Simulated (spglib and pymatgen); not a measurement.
Simulated powder pattern, Cu Kα1, λ = 1.54056 Å (kinematic, ideal powder, no thermal factors, no anomalous dispersion; the 14 strongest lines at most, above 1 %, up to 2θ = 90°):

```
2θ (°)  I/Imax (%)
------  ----------
24.69           26
26.38           25
28.25          100
29.80           83
30.86           85
33.27           54
33.50           69
38.19           55
43.17           22
44.76           29
48.21           26
54.35           26
55.35           32
57.05           29
```

**Question.** Pick the candidate that matches the pattern.
(A) SiO2, Ama2 (No. 40), a = 8.2771 Å, b = 8.8087 Å, c = 4.9620 Å, α = β = γ = 90.00°
(B) Ba3Sr, I4/mmm (No. 139), a = b = 6.3052 Å, c = 13.0334 Å, α = β = γ = 90.00°
(C) SiO2, I4/mmm (No. 139), a = b = 8.9441 Å, c = 5.2235 Å, α = β = γ = 90.00°
(D) SrSi, Pnma (No. 62), a = 8.9117 Å, b = 4.0465 Å, c = 6.1228 Å, α = β = γ = 90.00°

**Answer.** D, SrSi, Pnma (No. 62), a = 8.9117 Å, b = 4.0465 Å, c = 6.1228 Å, α = β = γ = 90.00°

Other candidates: SiO2, DFT-relaxed, Materials Project mp-554573; SiO2, DFT-relaxed, Materials Project mp-1179454; Ba3Sr, DFT-relaxed, Materials Project mp-1183345.

Coordinates from mp-13053 of the Materials Project (computed, not measured). Analysis: spglib and pymatgen, 0.01 Å.
